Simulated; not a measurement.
Input (CCSDT(Q)/cc-pV(T+d)Z): A basis named .json is the Basis Set Exchange file of that set.

Input for the program:
```yaml
crystal:
  periodic: [false, false, false]
  atoms:
    - {symbol: Si, position_ang: [-1.13951466, -0.08847745, 0.20955431]}
    - {symbol: Si, position_ang: [1.14296772, -0.03260259, -0.20687385]}
    - {symbol: H, position_ang: [-1.71000862, 1.08833758, 0.92220174]}
    - {symbol: H, position_ang: [-1.93685684, -0.34575631, -1.01612785]}
    - {symbol: H, position_ang: [1.95212443, -0.18959475, 1.02797943]}
    - {symbol: H, position_ang: [1.64639818, 1.14213393, -0.97157982]}
basis:
  gaussian:
    orbitals: cc-pV_T+d_Z.json
magnetization: {spin_polarized: true, initial_magnetization: 2}
correlation: {method: ccsdt_q, electrons: outside_noble_gas}
```

Output:

```
Functional definition: HF
integrals: 0.65 GiB planned
1720 factors; integrals over basis functions are off by at most 2.0e-7 eV
mean field: 0.58 GiB planned
mean field evaluation 1: about -15785.0567 eV, gradient 9.5e0 eV
mean field evaluation 2: about -15785.0570 eV, gradient 9.5e0 eV
mean field evaluation 4: about -15786.4784 eV, gradient 1.0e0 eV
mean field evaluation 8: about -15786.5031 eV, gradient 1.3e-3 eV
mean field evaluation 16: about -15786.5012 eV, gradient 1.5e-1 eV
mean field -15786.50314640 eV, -580.1432901541 hartree, gradient 3.2e-6 eV, S^2 2.016328; 0 other end points of the search recorded, 0 dependent functions left out
10 core orbitals not correlated
reference -15786.50314640 eV, -580.1432901541 hartree; 7, 5 occupied and 117, 119 virtual orbitals, 1720 factors
second order -5.75219842 eV of doubles, -0.00000000 eV of singles
coupled cluster: 8.14 GiB planned
cycle   1  -6.59559970 eV  change   -8.4e-1 eV  update   8.5e-2
cycle   2  -7.15762150 eV  change   -5.6e-1 eV  update   3.8e-2
cycle   3  -7.22744207 eV  change   -7.0e-2 eV  update   1.7e-2
cycle   4  -7.21769704 eV  change    9.7e-3 eV  update   7.3e-3
cycle   5  -7.22253107 eV  change   -4.8e-3 eV  update   2.9e-3
cycle   6  -7.22303141 eV  change   -5.0e-4 eV  update   1.5e-3
cycle   7  -7.22211740 eV  change    9.1e-4 eV  update   6.4e-4
cycle   8  -7.22262485 eV  change   -5.1e-4 eV  update   3.1e-4
cycle   9  -7.22290539 eV  change   -2.8e-4 eV  update   1.4e-4
cycle  10  -7.22271914 eV  change    1.9e-4 eV  update   7.2e-5
cycle  11  -7.22271951 eV  change   -3.8e-7 eV  update   4.0e-5
cycle  12  -7.22272949 eV  change   -1.0e-5 eV  update   1.6e-5
cycle  13  -7.22275307 eV  change   -2.4e-5 eV  update   8.7e-6
cycle  14  -7.22276230 eV  change   -9.2e-6 eV  update   3.7e-6
cycle  15  -7.22276191 eV  change    3.9e-7 eV  update   1.7e-6
cycle  16  -7.22276054 eV  change    1.4e-6 eV  update   8.5e-7
cycle  17  -7.22275988 eV  change    6.6e-7 eV  update   4.0e-7
perturbative correction -0.00976843 eV, -0.0003589833 hartree
Total energy: -15793.73567471 eV, -580.4090806672 hartree
```

This triplet is an excited state, 1.0 eV above the singlet at CCSD(T)/cc-pV(Q+d)Z.
